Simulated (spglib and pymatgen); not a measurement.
# MnAlF₅ in Immm

Space group Immm (No. 71); a = 3.582 Å, b = 6.248 Å, c = 7.577 Å, α = 90.00°, β = 90.00°, γ = 90.00°

```csv
atom,site,symmetry,x,y,z
Mn,2a,mmm,0.0000,0.0000,0.0000
Al,2c,mmm,0.0000,0.0000,0.5000
F,4h,m2m,0.5000,0.2086,0.0000
F,4i,mm2,0.0000,0.0000,0.2654
F,2d,mmm,0.0000,0.5000,0.0000
```

All Mn atoms are moved by 0.15 Å along [010], the rest is kept.

Q: Which space group has the crystal after this change?

A: Orthorhombic, point group mm2 (order 4, from 8), Pearson symbol oI14. (No energy is implied.) Sites in one of the equivalent settings:

Space group Imm2 (No. 44); a = 3.582 Å, b = 7.577 Å, c = 6.248 Å, α = 90.00°, β = 90.00°, γ = 90.00°

| atom | site | symmetry | x | y | z |
|---|---|---|---|---|---|
| Mn | 2a | mm2 | 0.0000 | 0.0000 | 0.0240 |
| Al | 2b | mm2 | 0.0000 | 0.5000 | 0.0000 |
| F | 2b | mm2 | 0.0000 | 0.5000 | 0.2914 |
| F | 2b | mm2 | 0.5000 | 0.0000 | 0.2086 |
| F | 4d | m.. | 0.0000 | 0.2654 | 0.0000 |
| F | 2a | mm2 | 0.0000 | 0.0000 | 0.5000 |

Structure: Materials Project mp-1251981, relaxed with DFT. By spglib and pymatgen, symprec 0.01 Å.
